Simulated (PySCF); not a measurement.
Gas-phase reaction: 2 AlH + 4 C3H5 (allyl) = Al2H6 + 4 C3H4 (allene)

Computed with PySCF and rigid-rotor harmonic-oscillator thermochemistry at 1 bar. S°(298 K) at PBE0/def2-TZVP differs from the NASA 1993 table for C3H5 (allyl) (-17 J/mol/K); whether the harmonic model or the table's entry is off was not settled. † marks an energy on the PBE0/def2-TZVP geometry and frequencies; other levels use their own. MP2 freezes the core. 6-31G* has spherical d functions here. Open shells (unrestricted): C3H5 (allyl) (multiplicity 2); the rest are closed-shell singlets. B3LYP is the form with VWN-RPA correlation. Al2H6: computed as isolated molecules; such fragments, hydroxides, amides, oligomers or adducts are transient or little studied in the gas. MP2 isn't extrapolated to the basis-set limit; its ΔH°(298 K) is -372.5 kJ in def2-SVP and -412.5 kJ in def2-TZVPP. The harmonic model lacks anharmonicity and excited electronic states, which grow with temperature; levels with a mode under 35 cm⁻¹ are left out. Warning, spin contamination: C3H5 (allyl) (MP2/def2-TZVPP†).

ΔH° and ΔS° at 298 K: B3LYP/6-31G* -241 kJ, -163 J/K; BLYP/def2-TZVP† -301 kJ, -161 J/K; MP2/def2-TZVPP† -412 kJ, -161 J/K; PBE/def2-SVP -295 kJ, -159 J/K; PBE/def2-TZVP† -304 kJ, -161 J/K; PBE0/def2-QZVP† -259 kJ, -161 J/K.

Problem. With the heat capacities included, give log10 K (1 bar) at 500, 600, 800, 1200, 2000 K from B3LYP/6-31G*, BLYP/def2-TZVP†, MP2/def2-TZVPP†, PBE/def2-SVP, PBE/def2-TZVP†, PBE0/def2-QZVP†.

Solution. 
```tsv
T (K)	B3LYP/6-31G*	BLYP/def2-TZVP†	MP2/def2-TZVPP†	PBE/def2-SVP	PBE/def2-TZVP†	PBE0/def2-QZVP†
500	16.7	23.1	34.7	22.7	23.4	18.7
600	12.5	17.9	27.6	17.6	18.1	14.2
800	7.4	11.4	18.7	11.3	11.6	8.7
1200	2.3	5.1	10.0	5.1	5.2	3.3
2000	-1.6	0.2	3.1	0.3	0.2	-0.9
```
